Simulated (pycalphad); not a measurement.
Source of the numbers: pycalphad with the COST 507 light-alloy database (1999); pressure 1 atm. These are 1990s assessments: newer ones move some temperatures and phases. Amounts are mole fractions of atoms. Kinetics are ignored, which matters at the lower temperatures.

Question: Give the equilibrium state of Al-1.507Mg (wt.%) at 920 K.

Answer: 
```
T = 920.00 K, P = 101325 Pa, N = 1 mol of atoms
G = -37685 J/mol, H = 21501 J/mol, S = 64.33 J/(mol K)  (SER reference)
chemical potentials (J/mol): Al -37115, Mg -71247
phase             fraction      x(Al)      x(Mg)
FCC_A1              0.6385     0.9905     0.0095
LIQUID              0.3615     0.9705     0.0295
```

Question: Give the equilibrium state of Al-1.507Mg (wt.%) at 380 K.

Answer: fcc, fraction 0.997, with 1.4 Mg wt.%; ALMG_BETA, fraction 0.003, with 36.4 Mg wt.%.

Database names, with the compositions (at.%) that they take in these runs: ALMG_BETA: Al 61 Mg 39. FCC_A1 is fcc.
